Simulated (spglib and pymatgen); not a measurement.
# CeYCu₄ in Imm2

```cif
data_Ce2Cu8Y2
_chemical_formula_sum 'Ce2 Y2 Cu8'
_space_group_name_H-M_alt 'Imm2'
_space_group_IT_number 44
_space_group_name_Hall 'I 2 -2'
_cell_length_a 4.29886
_cell_length_b 6.90695
_cell_length_c 7.33892
_cell_angle_alpha 90.000
_cell_angle_beta 90.000
_cell_angle_gamma 90.000
loop_
_space_group_symop_operation_xyz
  'x, y, z'
  '-x, -y, z'
  '-x, y, z'
  'x, -y, z'
  'x+1/2, y+1/2, z+1/2'
  '-x+1/2, -y+1/2, z+1/2'
  '-x+1/2, y+1/2, z+1/2'
  'x+1/2, -y+1/2, z+1/2'
loop_
_atom_site_label
_atom_site_type_symbol
_atom_site_symmetry_multiplicity
_atom_site_Wyckoff_symbol
_atom_site_fract_x
_atom_site_fract_y
_atom_site_fract_z
_atom_site_occupancy
Ce1 Ce 2 b 0.50000 0.00000 0.04099 1
Y1 Y 2 a 0.00000 0.00000 0.46348 1
Cu1 Cu 4 d 0.00000 0.30167 0.16461 1
Cu2 Cu 4 d 0.00000 0.20038 0.83317 1
```

**Question.** Describe the stacking of atomic layers parallel to (010) and the surface mesh of an ideal cut.

**Answer.** Surface mesh 4.299 Å × 7.339 Å, angle 90.0°, area 31.55 Å². The stacking repeats (up to a lateral shift) every 3.453 Å. Layers (atoms within 0.1 Å grouped), per mesh:

```json
[
 {"layer": "1", "height (Å)": "0.01", "atoms": "Cu2", "gap to next (Å)": "0.70"},
 {"layer": "2", "height (Å)": "0.71", "atoms": "Cu2", "gap to next (Å)": "1.38"},
 {"layer": "3", "height (Å)": "2.08", "atoms": "Ce Y", "gap to next (Å)": "1.38"}
]
```

Structure: Materials Project mp-1226542, relaxed with DFT. Analysis: spglib and pymatgen, 0.01 Å.
